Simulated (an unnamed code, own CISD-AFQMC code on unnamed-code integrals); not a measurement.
H3FSi2, SMILES `F[Si][SiH3]` (excited triplet) (charge 0, multiplicity 3). This triplet is an excited state, 1.07 eV above the relaxed singlet at the level frozen-core CCSD(T)/cc-pVTZ // PBE0-D3(BJ)/def2-TZVP (unnamed code).

Z-matrix (Å, degrees):
```
Si
H 1 1.4845
H 1 1.4875 2 110.49
H 1 1.4875 2 110.49 3 -120.86
Si 1 2.3355 2 102.59 4 -119.57
F 5 1.6129 1 116.84 2 -180.00
```
Charge 0, spin multiplicity 3.

Frozen-core energies in cc-pVDZ from the unnamed code at a geometry from PBE0-D3(BJ)/def2-TZVP; the HF reference has <S^2> = 2.01 and the T1 diagnostic is 0.019.

```tsv
level	energy (Ha)
HF	-679.02183
MP2	-679.37113
CCSD	-679.40896
```

**Question.** Estimate the energies of CCSD(T), CCSDT, phaseless AFQMC, CISD trial (own CISD-AFQMC code on the unnamed code integrals; ±0.29 mHa) and CCSDT(Q), and give each level's difference from CCSDT(Q).

**Answer.** 
```tsv
level	energy (Ha)	difference from CCSDT(Q) (mHa)
MP2	-679.37113	48.38
CCSD	-679.40896	10.55
CCSD(T)	-679.41747	2.04
CCSDT	-679.41878	0.73
phaseless AFQMC, CISD trial (own CISD-AFQMC code on the unnamed code integrals; ±0.29 mHa)	-679.41955	-0.04
CCSDT(Q)	-679.41951	0.00
```
